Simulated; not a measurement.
A user runs the unnamed code on NbPd4 (R-3m, 5 atoms in the cell) and asks whether the run is sound. The aim is a self-consistent single point with DFT, LDA (PW92), plane waves, default PAW files made with PBE.

Cell that was meant: a = 11.6112 Å, b = 11.6112 Å, c = 11.6112 Å, α = 14.03°, β = 14.03°, γ = 14.03°.

Part of the input:

Input for the unnamed code:
```yaml
    - { symbol: Pd, position: [0.80008700, 0.80008700, 0.80008700] }
    - { symbol: Pd, position: [0.19991300, 0.19991300, 0.19991300] }
basis:
  ecutwfc: 50
kpoints:
  mp_grid:
    grid: [12, 12, 12]
```

Output, abridged:

```
   [... lines left out ...]
PAW frozen core: Pd, regenerated for the run's functional, and the local potential with it
Initial density: superposition of atomic densities (neutral atoms: chi_scale 0, normalization atom), corrected by the library's trained network
Initial wavefunctions: pseudopotential atomic-orbital guess
Eigensolver: davidson
Functional: x = slater, c = lda
SCF iter   1: F=—  HF=-30298.677551 eV  |F-HF|=—  |Δ(HF+E_count)|=         —  Δρ=1.72e0  dr2=2.62e3  ethr=1.77e-3  ⟨swp⟩=1.0  Hψ=12229  notcnv=0
all-band conjugate gradients solve this SCF's bands
preconditioner: auto → Kerker (q_TF=auto, 2.756 Å⁻¹)
SCF iter   2: F=—  HF=-29361.633266 eV  |F-HF|=—  |Δ(HF+E_count)|=    9.37e2  Δρ=1.22e0  dr2=1.35e3  ethr=1.77e-3  ⟨swp⟩=2.0  Hψ=19292  notcnv=0  defer=125
   [... lines left out ...]
SCF iter   8: F=—  HF=-28330.093552 eV  |F-HF|=—  |Δ(HF+E_count)|=   2.40e-4  Δρ=1.48e-4  dr2=7.32e-5  ethr=1.12e-6  ⟨swp⟩=1.7  Hψ=10364  notcnv=0  defer=269
SCF iter   9: F=—  HF=-28330.093530 eV  |F-HF|=—  |Δ(HF+E_count)|=   2.19e-5  Δρ=4.00e-5  dr2=1.90e-6  ethr=8.61e-8  ⟨swp⟩=1.8  Hψ=10633  notcnv=0  defer=275
SCF iter  10: F=-28330.093529 eV  HF=-28330.093529 eV  |F-HF|=3.11e-8  |Δ(HF+E_count)|=   7.98e-7  Δρ=5.53e-6  dr2=3.89e-8  ethr=1.18e-10  ⟨swp⟩=8.8  Hψ=41041  notcnv=0
SCF 1 converged in 10 iterations: F = -28330.093529 eV  dr2 = 3.89e-8
Free energy (F): -28330.093529 eV
Internal energy: -28330.030001 eV  (E = F + TS)
E sigma→0 (E₀):  -28330.061765 eV
Entropy (-TS):   -0.063528 eV (-12.706 meV/atom)
Fermi energy:    39.748496 eV
--- Forces (eV/Å), atoms counted from 1 ---
  atom   1  Nb    -0.00000000     0.00000000    -0.00000000
  atom   2  Pd    -0.00000000     0.00000014     9.35138103
  atom   3  Pd     0.00000000    -0.00000014    -9.35138103
  atom   4  Pd     0.00000000     0.00000002     1.14358694
  atom   5  Pd     0.00000000    -0.00000002    -1.14358694
--- Stress (GPa, compression-positive) ---
    -5687.507974       0.000000      -0.000000
        0.000000   -5687.507974      -0.000000
       -0.000000      -0.000000   -5689.091104
  P = ⅓ Tr σ = -5688.0357 GPa (-56880.357 kbar)
  The stress holds no Pulay correction (an occupied level lies too near the plane-wave cutoff): it is that at fixed plane waves, as pw.x and ABINIT print it
```

Problem. Can these results be used? Check the input.

Solution. The run is not sound. The fault is this: a cutoff meant in Ry typed as a bare number, read as eV. A bare number is read in the key's own unit, and eV, Ry (13.6 eV) and Ha (27.2 eV) lie far apart, so the setting ends up far from the one that was meant. To fix it, convert the value to the unit that the key expects. The run converged in 10 iterations without an error; against the sound input the free energy goes up by 698 eV/atom, the pressure goes from -14.87 to -5688 GPa and the largest force goes from 0.093 to 9.351 eV/Å.

The sound input it was made from differs as follows (other fixes are possible):
```diff
-  ecutwfc: 50
+  ecutwfc: 420.0
```

With that input, the run converged in 8 iterations: free energy E − TS (on the zero of these files) -31821.4558 eV; Fermi level (on the code's own zero) 18.23 eV; pressure -14.87 GPa; largest force (vector length) 0.093 eV/Å (DFT, LDA (PW92), plane waves, default PAW files made with PBE).

On the sound input: the starting cell comes from a database of computed structures (which also holds hypothetical and non-ambient phases and stackings), without a prior relaxation at this level. Spin polarisation is off. With a pressure of about -15 GPa the cell is away from its equilibrium volume at this level. The unnamed code's pressure includes its estimate of the finite-basis (Pulay) stress.
